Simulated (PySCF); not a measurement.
Gas-phase reaction: GeCl4 + 2 O = GeO2 + 2 Cl2

Energies from PySCF, thermal terms from the rigid-rotor harmonic-oscillator model, ideal gas at 1 bar. † marks an energy on the PBE0/def2-TZVP geometry and frequencies; other levels use their own. MP2 freezes the core. 6-31G* has spherical d functions here. Open shells (unrestricted): O (multiplicity 3, electronic degeneracy 9); the rest are closed-shell singlets. Spin-orbit splitting is ignored; it lowers the true energy and changes the entropy of O. B3LYP is the form with VWN-RPA correlation. Ge: all electrons, no relativistic terms. GeO2: computed as isolated molecules; such fragments, hydroxides, amides, oligomers or adducts are transient or little studied in the gas. MP2 isn't extrapolated to the basis-set limit; its ΔH°(298 K) is 13.1 kJ in def2-SVP and -88.6 kJ in def2-TZVPP. The harmonic model lacks anharmonicity and excited electronic states, which grow with temperature; levels with a mode under 35 cm⁻¹ are left out.

ΔH° and ΔS° at 298 K: B3LYP/6-31G* -26 kJ, 20 J/K; M06-2X/def2-TZVP† -25 kJ, 18 J/K; MP2/def2-TZVPP† -89 kJ, 18 J/K; PBE0/def2-QZVP† -51 kJ, 18 J/K; PBE0/def2-TZVP -39 kJ, 18 J/K.

Task: With the heat capacities included, give log10 K (1 bar) at 600, 1000, 1200, 1400, 1800 K from B3LYP/6-31G*, M06-2X/def2-TZVP†, MP2/def2-TZVPP†, PBE0/def2-QZVP†, PBE0/def2-TZVP.

Result: 
```tsv
T (K)	B3LYP/6-31G*	M06-2X/def2-TZVP†	MP2/def2-TZVPP†	PBE0/def2-QZVP†	PBE0/def2-TZVP
600	3.0	2.9	8.4	5.1	4.1
1000	1.9	1.7	5.0	3.0	2.4
1200	1.5	1.3	4.1	2.5	2.0
1400	1.3	1.1	3.5	2.1	1.6
1800	0.9	0.7	2.6	1.5	1.1
```
